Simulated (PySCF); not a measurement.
Gas-phase reaction: 5 H₂Se + 2 C₂H₆ + 2 C₃H₄ (propyne) → 5 Se(CH₃)₂

Computed with PySCF and rigid-rotor harmonic-oscillator thermochemistry at 1 bar. † marks an energy on the PBE0/def2-TZVP geometry and frequencies; other levels use their own. 6-31G* has spherical d functions here. All species are closed-shell singlets. B3LYP is the form with VWN-RPA correlation. Se: all electrons, no relativistic terms.

```csv
level,"ΔH°(298 K), kJ"
B3LYP/6-31G*,(withheld)
B3LYP/def2-TZVP†,-279
BLYP/def2-TZVP†,-241
HF/6-31G*,-278
PBE0/def2-SVP†,(withheld)
PBE0/def2-TZVP,(withheld)
r2SCAN/def2-TZVP†,(withheld)
ωB97M-V/def2-TZVP†,-348
```

### Question
Fill in the missing entries.

### Answer

- B3LYP/6-31G*, ΔH°(298 K), kJ: -359
- PBE0/def2-SVP†, ΔH°(298 K), kJ: -354
- PBE0/def2-TZVP, ΔH°(298 K), kJ: -378
- r2SCAN/def2-TZVP†, ΔH°(298 K), kJ: -367
